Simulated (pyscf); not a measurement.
H₃C–N(CH₃)–Si(OH)(OH)–OH + H₂ -> H₃C–NH–CH₃ + HO–SiH(OH)–OH (four-centre exchange; singlet surface; N–Si, H–H broken, H–N, H–Si formed). PySCF, gas phase, ωB97X-D3(BJ)/def2-SVP geometries. Energies in kJ/mol from the separated reactants.

| level | barrier | reaction energy |
|---|---|---|
| ωB97X-D3(BJ)/def2-TZVP | 155.1 | +58.3 |
| PBE/def2-TZVP | [?] | +39.0 |
| r²SCAN/def2-TZVP | 150.2 | +53.1 |
| PBE0-D3(BJ)/def2-TZVP | 143.6 | +49.8 |
| ωB97M-D3(BJ)/def2-TZVP | 150.2 | +52.0 |
| HF/def2-TZVP | [?] | [?] |

Question: Complete the blanks.

Answer: 
- PBE/def2-TZVP, barrier: 142.2
- HF/def2-TZVP, barrier: 214.0
- HF/def2-TZVP, reaction energy: +26.6

The functionals in the table span 12.9 kJ/mol in this barrier, from PBE to ωB97X-D3(BJ)/def2-TZVP. On the product side the descent ends in an adduct with a N–Si contact, 18.1 kJ/mol over the separated species and 78.7 kJ/mol under the saddle at ωB97X-D3(BJ)/def2-TZVP. What is counted as broken (N–Si) persists as a longer contact in the product adduct; parting that adduct is a step of its own. H₃C–NH–CH₃ lies 32.8 kJ/mol over its isomer H₃C–CH₂–NH₂ (electronic energy, ωB97M-D3(BJ)/def2-TZVP). This is the saddle that the search found; another between the same sides may lie lower.
